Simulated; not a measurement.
Some atoms of an NVE trajectory of LiF (rock salt), cell Li32F32, with the crystal as the starting point [in the run: it stayed crystalline; mean temperature 283 K (target 300 K); density 2.56 g/cm³, volume +3 % from the start crystal's; mean pressure -0.4 GPa against a target of 0]; time step 1.5 fs, velocity Verlet. Level of theory: PBEsol (plane waves, PAW). On the run's last frame a denser k-mesh moved the forces by 0.004 eV/Å rms, the static pressure by -0.18 GPa and the free energy by -3 meV/atom, which is about how far such values are converged.

```
atom  mass (u)                  x y z (Å)                      v (Å/fs)                F (eV/Å)
----  --------  -------------------------  ----------------------------  ----------------------
F2      18.998   1.64924 0.07702 -0.28220    0.010393 0.000877 0.004827  -0.2271 -0.3499 0.2564
F14     18.998  -0.38076 -0.09581 5.78185   0.003186 -0.000560 0.002708   -0.3524 0.0205 0.2297
Li37     6.940   5.52862 -0.08444 1.84344    0.005167 0.001081 0.001302   0.5304 0.3032 -0.2831
Li61     6.940    5.47343 4.15345 5.78390  -0.001897 -0.000454 0.000827   0.2532 -0.1084 0.1611
```

Task: Give their positions one step later.

Result: x' = x + vΔt + FΔt²/(2m), with 1 eV/(Å·u) = 0.0096485 Å/fs².
```
atom               x' y' z' (Å)
----  -------------------------
F2     1.66470 0.07813 -0.27482
F14   -0.37618 -0.09663 5.78605
Li37   5.53720 -0.08235 1.84495
Li61    5.47098 4.15260 5.78539
```
